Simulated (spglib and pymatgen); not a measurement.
HoAl₃: one structure

A powder of HoAl3 is trigonal.

Simulated powder pattern, Fe Kα, λ = 1.93735 Å (kinematic, ideal powder, no thermal factors, no anomalous dispersion; the 18 strongest lines at most, above 1 %, up to 2θ = 90°):

| 2θ (°) | I/Imax (%) |
|---|---|
| 21.70 | 49 |
| 23.60 | 16 |
| 30.08 | 100 |
| 34.20 | 96 |
| 36.85 | 92 |
| 43.17 | 39 |
| 48.28 | 90 |
| 49.03 | 43 |
| 51.15 | 88 |
| 58.03 | 18 |
| 62.25 | 22 |
| 62.89 | 41 |
| 64.70 | 27 |
| 66.39 | 17 |
| 78.43 | 33 |
| 86.79 | 17 |
| 88.41 | 18 |
| 89.14 | 15 |

Question: Assign Miller indices and find the cell.

Answer: Centring R, a = b = 6.1289 Å, c = 21.0091 Å, α = β = 90.00°, γ = 120.00°. Lines: 21.70° (1 0 -1 1), 23.60° (0 1 -1 2), 30.08° (1 0 -1 4), 34.20° (0 1 -1 5), 36.85° (1 1 -2 0), 43.17° (0 2 -2 1), 48.28° (0 2 -2 4), 49.03° (0009), 51.15° (2 0 -2 5), 58.03° (2 1 -3 1), 62.25° (2 1 -3 4), 62.89° (1 1 -2 9), 64.70° (1 2 -3 5), 66.39° (3 0 -3 0), 78.43° (2 2 -4 0), 86.79° (0 3 -3 9)+(3 0 -3 9), 88.41° (3 1 -4 5), 89.14° (0 2 -2 13). The structure behind the pattern has space group R-3m, hexagonal axes (No. 166); the lines alone need not fix it.

Structure: Materials Project mp-1102065, relaxed with DFT. Analysis: spglib and pymatgen, 0.01 Å.
